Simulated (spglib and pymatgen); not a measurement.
TbInPt: hexagonal, a = 7.6454 Å, b = 7.6454 Å, c = 3.8656 Å, α = 90.00°, β = 90.00°, γ = 120.00°.

Problem. Compute d for (320) and (212) and their interplanar angle.

Solution. d(320) = 1.519 Å, d(212) = 1.530 Å, angle between normals 52.4°; both lie in the zone [4 -6 -1].

Problem. Give the spacings of the planes (1 2 -2) and (3 0 -1) and the angle between them.

Solution. d(1 2 -2) = 1.530 Å, d(3 0 -1) = 1.917 Å, angle between normals 37.5°; both lie in the zone [-2 -5 -6].

Problem. Give the spacings of the planes (-1 -2 3) and (213) and the angle between them.

Solution. d(-1 -2 3) = 1.146 Å, d(213) = 1.146 Å, angle between normals 53.4°; both lie in the zone [-3 3 1].

Coordinates from mp-567413 of the Materials Project (computed, not measured). By spglib and pymatgen, symprec 0.01 Å.
